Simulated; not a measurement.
Z-matrix (Å, degrees):
```
Al
Si 1 2.4121
Si 2 2.3476 1 110.56
Si 2 2.3505 3 110.93 1 119.93
Si 2 2.3516 3 110.79 4 120.80
Si 4 2.3611 2 106.77 3 -60.41
H 6 1.5128 4 109.60 2 -177.65
Si 6 2.3523 7 109.99 4 121.11
H 8 1.5032 6 110.56 7 53.72
H 8 1.5036 9 107.14 6 119.82
H 9 2.0103 8 150.58 10 -177.17
Si 11 1.5020 9 118.62 8 -3.16
H 12 1.5111 11 107.48 9 -177.61
H 10 2.0219 8 155.52 9 -176.56
Si 14 1.5033 10 115.86 8 -3.19
H 15 1.5117 14 107.11 10 -178.68
Si 8 2.3518 9 111.17 11 -57.78
H 17 1.5126 8 109.97 9 -57.94
Si 5 2.3617 2 106.86 3 60.24
H 19 1.5130 5 109.52 2 177.78
Si 19 2.3519 20 109.94 5 -121.14
H 21 1.5031 19 110.49 20 -54.07
H 21 1.5035 22 107.09 19 -119.91
H 22 2.0108 21 151.19 23 177.11
Si 24 1.5019 22 118.19 21 3.14
H 25 1.5112 24 107.44 22 177.59
H 23 2.0234 21 154.98 22 176.02
Si 27 1.5033 23 116.17 21 3.87
H 28 1.5116 27 107.11 23 178.39
Si 21 2.3518 22 111.06 24 57.71
H 30 1.5127 21 109.90 22 58.45
Si 5 2.3624 2 109.37 3 -60.38
H 32 1.5122 5 110.99 2 178.85
Si 19 2.3626 20 106.72 21 -118.58
Si 34 2.3624 19 108.87 20 -58.91
H 35 1.5130 34 106.77 19 58.82
Si 35 2.3518 36 109.97 34 -118.66
H 37 1.5031 35 110.50 36 54.09
H 37 1.5036 38 107.11 35 119.89
H 38 2.0114 37 151.00 39 -177.00
Si 40 1.5020 38 118.37 37 -3.39
H 41 1.5110 40 107.45 38 -177.41
H 39 2.0205 37 155.12 38 -176.16
Si 43 1.5033 39 116.14 37 -3.70
H 44 1.5117 43 107.13 39 -178.51
Si 37 2.3518 38 111.07 40 -57.58
H 46 1.5127 37 109.92 38 -58.39
Si 35 2.3610 36 109.48 34 120.25
Si 48 2.3526 35 106.94 36 -177.79
Si 49 2.3475 48 110.74 35 -60.21
Si 49 2.3511 50 111.07 46 -178.25
Si 51 2.3615 49 106.79 50 60.38
H 52 1.5127 51 109.62 49 177.84
Si 52 2.3522 53 110.00 51 -121.13
H 54 1.5033 52 110.54 53 -53.92
H 54 1.5036 55 107.08 52 -119.70
H 55 2.0100 54 150.81 56 177.45
Si 57 1.5021 55 118.41 54 2.85
H 58 1.5112 57 107.45 55 177.66
H 56 2.0231 54 155.19 55 177.01
Si 60 1.5033 56 116.02 54 2.68
H 61 1.5117 60 107.09 56 178.80
Si 54 2.3522 55 111.07 57 58.14
H 63 1.5127 54 109.89 55 58.19
Si 52 2.3622 53 106.84 54 -118.73
Si 51 2.3626 49 109.34 50 -60.14
H 66 1.5122 51 110.97 49 178.60
Si 4 2.3628 2 109.38 3 60.18
H 68 1.5122 4 111.01 2 -178.76
Si 12 2.3631 11 113.85 9 65.14
H 70 1.5120 12 110.19 11 45.82
Si 3 2.3632 2 108.81 4 -60.37
H 72 1.5123 3 111.29 2 -179.95
Si 58 2.3634 57 113.95 55 -65.13
H 74 1.5117 58 110.04 57 -45.91
Si 48 2.3634 49 109.37 50 60.41
H 76 1.5123 48 110.92 49 -178.90
Si 50 2.3636 49 108.79 51 60.28
H 78 1.5123 50 111.26 49 -179.75
Si 41 2.3637 40 113.83 38 65.32
H 80 1.5119 41 110.11 40 45.93
Si 25 2.3639 24 113.91 22 -65.19
H 82 1.5118 25 110.06 24 -45.88
Si 65 2.3641 52 112.49 53 175.56
Si 84 2.3406 65 109.77 52 178.57
Si 84 2.3410 85 114.16 17 179.97
Si 85 2.3593 84 107.75 86 59.37
H 87 1.5120 85 109.39 84 -177.25
Si 87 2.3566 88 109.68 85 -120.29
H 89 1.5035 87 109.50 88 -59.06
H 89 1.5036 90 106.77 87 -118.89
H 91 2.0184 89 151.31 90 179.41
Si 92 1.5026 91 117.85 89 0.73
H 93 1.5113 92 107.28 91 179.75
H 90 2.0189 89 153.26 91 179.62
Si 95 1.5026 90 116.44 89 0.45
H 96 1.5114 95 107.23 90 179.83
Si 89 2.3567 90 109.55 95 60.76
H 98 1.5119 89 109.64 90 58.98
Si 98 2.3597 99 109.49 86 -119.75
Si 100 2.3406 98 107.41 99 -177.53
Si 101 2.3411 100 114.11 98 59.97
Si 12 2.3656 11 114.17 9 -60.67
H 103 1.5129 12 109.77 11 -44.95
Si 41 2.3657 40 114.16 38 -60.55
H 105 1.5129 41 109.65 40 -45.00
Si 76 2.3664 77 109.46 44 -108.77
H 107 1.5032 76 113.50 77 -47.25
H 107 1.5115 108 107.31 76 -116.95
H 108 2.0338 107 117.39 109 179.88
Si 110 1.5038 108 153.34 107 0.44
H 111 1.5039 110 107.25 108 179.60
H 112 2.0332 111 153.26 110 179.49
Si 113 1.5031 112 117.42 111 0.72
H 114 1.5114 113 107.31 112 179.68
Si 111 2.3526 110 110.32 108 59.41
H 116 1.5129 111 109.70 110 59.17
Si 111 2.3527 110 110.28 108 -60.18
H 118 1.5129 111 109.74 110 -59.12
```
Charge 0, spin multiplicity 2.

Problem. What dipole moment, total energy and highest occupied spin orbital does PBE-D3(BJ)/def2-SVP give?

Solution. 
The dipole moment comes out as 1.64 D, the total energy is -17056.4108 Ha and the highest occupied spin orbital is -5.47 eV.
